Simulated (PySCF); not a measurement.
Gas-phase reaction: 2 CH3OH + 2 C2H3 (vinyl) ⇌ 2 C2H5OH + C2H2 (acetylene)

Energies from PySCF (xtb for GFN2), thermal terms from the rigid-rotor harmonic-oscillator model, ideal gas at 1 bar. Table values come from the NASA 1993 polynomials. S°(298 K) at PBE0/def2-TZVP differs from the NASA 1993 table for C2H5OH (-11 J/mol/K); whether the harmonic model or the table's entry is off was not settled. † marks an energy on the PBE0/def2-TZVP geometry and frequencies; other levels use their own. 6-31G* has spherical d functions here. Open shells (unrestricted): C2H3 (vinyl) (multiplicity 2); the rest are closed-shell singlets. GFN2 has no spin-polarisation term. B3LYP is the form with VWN-RPA correlation. For this reaction the table lies outside the span of B3LYP, M06-2X, PBE0, r2SCAN, ωB97M-V, ωB97X-V in their largest bases here; which side is off was not settled. No R ln 2 is added for the mirror-image form of C2H5OH. The harmonic model lacks anharmonicity and excited electronic states, which grow with temperature; levels with a mode under 35 cm⁻¹ are left out. Internal rotation in CH3OH, C2H5OH is treated as a harmonic vibration of one conformer, which makes the entropy rough. The table's entry may be an old estimate for C2H3 (vinyl) (not checked at source).

ΔH° and ΔS° at 298 K: table -439 kJ, -185 J/K; B3LYP/6-31G* -406 kJ, -203 J/K; B3LYP/def2-TZVP† -391 kJ, -205 J/K; GFN2-xTB -545 kJ, -201 J/K; PBE/def2-SVP -420 kJ, -206 J/K; PBE/def2-TZVP† -406 kJ, -205 J/K.

With the heat capacities included, give log10 K at 500, 1000, 1200, 1600, 1800 K for each.


| T (K) | table | B3LYP/6-31G* | B3LYP/def2-TZVP† | GFN2-xTB | PBE/def2-SVP | PBE/def2-TZVP† |
|---|---|---|---|---|---|---|
| 500 | 36.2 | 31.8 | 30.2 | 46.4 | 33.1 | 31.7 |
| 1000 | 13.5 | 10.7 | 9.9 | 18.0 | 11.3 | 10.6 |
| 1200 | 9.8 | 7.3 | 6.5 | 13.3 | 7.7 | 7.2 |
| 1600 | 5.2 | 3.0 | 2.4 | 7.5 | 3.2 | 2.9 |
| 1800 | 3.6 | 1.6 | 1.1 | 5.6 | 1.8 | 1.5 |
Ten kJ in ΔG° is worth 1.04 decades in K at 500 K and 0.29 at 1800 K. Holding ΔH° and ΔS° at their 298 K values would give 3.1 (table), 1.2 (B3LYP/6-31G*), 0.7 (B3LYP/def2-TZVP†) at 1800 K.
